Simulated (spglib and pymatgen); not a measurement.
**YbGa2Pd structure problem**

Space group Cmcm (No. 63); a = 4.4351 Å, b = 9.8686 Å, c = 6.8838 Å, α = β = γ = 90.00°

```tsv
atom	site	symmetry	x	y	z
Yb	4c	m2m	0.0000	0.5836	0.2500
Ga	8f	m..	0.0000	0.1326	0.5562
Pd	4c	m2m	0.0000	0.2964	0.2500
```

Which lines does a powder of this crystal give with Cu Kα radiation (λ = 1.54184 Å)?

Simulated powder pattern, Cu Kα, λ = 1.54184 Å (kinematic, ideal powder, no thermal factors, no anomalous dispersion; the 30 strongest lines at most, above 1 %, up to 2θ = 90°):

```json
[
 {"2θ (°)": "21.97", "I/Imax (%)": "15", "hkl": "(110)"},
 {"2θ (°)": "25.89", "I/Imax (%)": "23", "hkl": "(002)"},
 {"2θ (°)": "34.21", "I/Imax (%)": "100", "hkl": "(112)"},
 {"2θ (°)": "36.42", "I/Imax (%)": "11", "hkl": "(040)"},
 {"2θ (°)": "36.42", "I/Imax (%)": "97", "hkl": "(131)"},
 {"2θ (°)": "38.77", "I/Imax (%)": "37", "hkl": "(041)"},
 {"2θ (°)": "40.69", "I/Imax (%)": "43", "hkl": "(200)"},
 {"2θ (°)": "43.16", "I/Imax (%)": "24", "hkl": "(132)"},
 {"2θ (°)": "43.50", "I/Imax (%)": "19", "hkl": "(023)"},
 {"2θ (°)": "45.44", "I/Imax (%)": "8.1", "hkl": "(113)"},
 {"2θ (°)": "48.86", "I/Imax (%)": "8.3", "hkl": "(202)"},
 {"2θ (°)": "52.85", "I/Imax (%)": "12", "hkl": "(133)"},
 {"2θ (°)": "53.23", "I/Imax (%)": "10", "hkl": "(004)"},
 {"2θ (°)": "54.62", "I/Imax (%)": "10", "hkl": "(043)"},
 {"2θ (°)": "55.74", "I/Imax (%)": "6.7", "hkl": "(240)"},
 {"2θ (°)": "57.46", "I/Imax (%)": "23", "hkl": "(241)"},
 {"2θ (°)": "58.26", "I/Imax (%)": "9.2", "hkl": "(114)"},
 {"2θ (°)": "61.07", "I/Imax (%)": "14", "hkl": "(223)"},
 {"2θ (°)": "62.59", "I/Imax (%)": "4.7", "hkl": "(062)"},
 {"2θ (°)": "65.88", "I/Imax (%)": "7.4", "hkl": "(153)"},
 {"2θ (°)": "69.09", "I/Imax (%)": "9.0", "hkl": "(204)"},
 {"2θ (°)": "69.90", "I/Imax (%)": "12", "hkl": "(312)"},
 {"2θ (°)": "70.03", "I/Imax (%)": "13", "hkl": "(170)"},
 {"2θ (°)": "70.29", "I/Imax (%)": "9.4", "hkl": "(243)"},
 {"2θ (°)": "71.26", "I/Imax (%)": "13", "hkl": "(331)"},
 {"2θ (°)": "77.38", "I/Imax (%)": "5.1", "hkl": "(262)"},
 {"2θ (°)": "78.31", "I/Imax (%)": "15", "hkl": "(135)"},
 {"2θ (°)": "79.77", "I/Imax (%)": "5.0", "hkl": "(045)"},
 {"2θ (°)": "84.66", "I/Imax (%)": "5.6", "hkl": "(263)"},
 {"2θ (°)": "88.10", "I/Imax (%)": "4.7", "hkl": "(400)"}
]
```

Structure: Materials Project mp-972051, relaxed with DFT. (spglib and pymatgen; tolerance 0.01 Å.)
